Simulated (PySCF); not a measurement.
Gas-phase reaction: 4 Ga(CH₃)₃ + C₂H₆ = 4 GaH(CH₃)₂ + 2 C₃H₇ (i-propyl)

Energies from PySCF, thermal terms from the rigid-rotor harmonic-oscillator model, ideal gas at 1 bar. † marks an energy on the PBE0/def2-TZVP geometry and frequencies; other levels use their own. MP2 and CCSD(T) freeze the core. 6-31G* has spherical d functions here. Open shells (unrestricted): C₃H₇ (i-propyl) (multiplicity 2); the rest are closed-shell singlets. Ga: all electrons, no relativistic terms. GaH(CH₃)₂: computed as isolated molecules; such fragments, hydroxides, amides, oligomers or adducts are transient or little studied in the gas. MP2 isn't extrapolated to the basis-set limit. CCSD(T) isn't extrapolated to the basis-set limit.

```csv
level,"ΔH°(298 K), kJ"
BLYP/def2-TZVP†,?
CCSD(T)/def2-SVP†,?
HF/6-31G*,?
HF/def2-TZVP†,306
MP2/def2-SVP†,456
MP2/def2-TZVPP†,513
PBE/def2-SVP,?
r2SCAN/def2-TZVP†,421
```

### Question
What belongs in the gaps?

### Answer

- BLYP/def2-TZVP†, ΔH°(298 K), kJ: 415
- CCSD(T)/def2-SVP†, ΔH°(298 K), kJ: 423
- HF/6-31G*, ΔH°(298 K), kJ: 298
- PBE/def2-SVP, ΔH°(298 K), kJ: 417
